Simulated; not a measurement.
Caution, from a PySCF single point (PBE0-D3(BJ)/def2-TZVPD) at this geometry: the highest occupied level lies above zero, so the state may not be bound. Caution, from a PySCF single point (PBE0-D3(BJ)/def2-TZVPD) at this geometry: the restricted solution is unstable towards spin-unrestricted or complex orbitals, so a lower solution exists and this singlet may not be the ground state. This singlet lies within 0.05 eV of the relaxed triplet at the level B3LYP/aug-cc-pVTZ // PBE0-D3(BJ)/def2-TZVPD (unnamed code).

A geometry relaxed with PBE0-D3(BJ)/def2-TZVPD (unnamed code), charge -1, multiplicity 1:

```xyz
5

H     -1.5465    -0.8327    -0.2720
Al     1.1178    -0.2585     0.4435
B     -0.8111     0.1353    -0.1679
F      2.6039    -0.1192    -0.3831
H     -1.3641     1.0751     0.3794
```

### Question
Write the SMILES of this molecule.

### Answer
`[BH2][Al-][F]`
